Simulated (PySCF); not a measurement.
Gas-phase reaction: 2 InCl2 + 2 ICl ⇌ 2 InI + 3 Cl2

Method: PySCF energies plus ideal-gas RRHO corrections (1 bar). † marks an energy on the PBE0/def2-TZVP geometry and frequencies; other levels use their own. MP2 and CCSD(T) freeze the core. Open shells (unrestricted): InCl2 (multiplicity 2); the rest are closed-shell singlets. I, In: scalar-relativistic def2 core potential, no spin-orbit coupling. InCl2: computed as isolated molecules; such fragments, hydroxides, amides, oligomers or adducts are transient or little studied in the gas. MP2 isn't extrapolated to the basis-set limit. CCSD(T) isn't extrapolated to the basis-set limit.

```
level              ΔH°(298 K), kJ
-----------------  --------------
CCSD(T)/def2-SVP†               …
M06-2X/def2-TZVP†               …
MP2/def2-SVP†                   …
PBE0/def2-QZVP†               274
PBE0/def2-TZVP                271
LDA/def2-TZVP†                254
```

### Question
Complete the blanks.

### Answer

- CCSD(T)/def2-SVP†, ΔH°(298 K), kJ: 283
- M06-2X/def2-TZVP†, ΔH°(298 K), kJ: 295
- MP2/def2-SVP†, ΔH°(298 K), kJ: 323
